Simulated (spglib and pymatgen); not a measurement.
Hf9GeMo4 in P6₃/mmc

Space group P6₃/mmc (No. 194); a = b = 8.646 Å, c = 8.657 Å, α = β = 90.00°, γ = 120.00°

```tsv
atom	site	symmetry	x	y	z
Hf	6h	mm2	0.5391	0.0783	0.2500
Hf	12k	.m.	0.1968	0.3936	0.0439
Ge	2c	-6m2	0.3333	0.6667	0.2500
Mo	2a	-3m.	0.0000	0.0000	0.0000
Mo	6h	mm2	0.2197	0.1099	0.2500
```

Problem. Decompose the zone-centre vibrations into irreducible representations and say which are IR or Raman active.

Solution. Point group 6/mmm, 28 atoms in the primitive cell, 84 modes. Γ = 4A1g + 3A2g + 5B1g + B2g + 5E1g + 8E2g + A1u + 6A2u + 3B1u + 5B2u + 9E1u + 6E2u. Acoustic: A2u + E1u. IR active: 5A2u + 8E1u. Raman active: 4A1g + 5E1g + 8E2g. Silent: 3A2g + 5B1g + B2g + A1u + 3B1u + 5B2u + 6E2u. (Labels as in phonopy's character tables, standard setting.)

Problem. Which tensor components does the point group allow?

Solution. 
```
Item                                                                                   Result
------------------------  -------------------------------------------------------------------
Point group                                                                             6/mmm
Centre of inversion                                                                       yes
Chiral (Sohncke) group                                                                     no
Spontaneous polarisation                                                            forbidden
Dielectric tensor                                       2 independent; non-zero ε11, ε22, ε33
Piezoelectric tensor                                                                 all zero
Elastic tensor            5 independent; non-zero C11, C12, C13, C22, C23, C33, C44, C55, C66
```

(Cartesian frame: a along x, b in the xy plane; Voigt indices.)

Structure: Materials Project mp-1193359, relaxed with DFT. By spglib and pymatgen, symprec 0.01 Å.
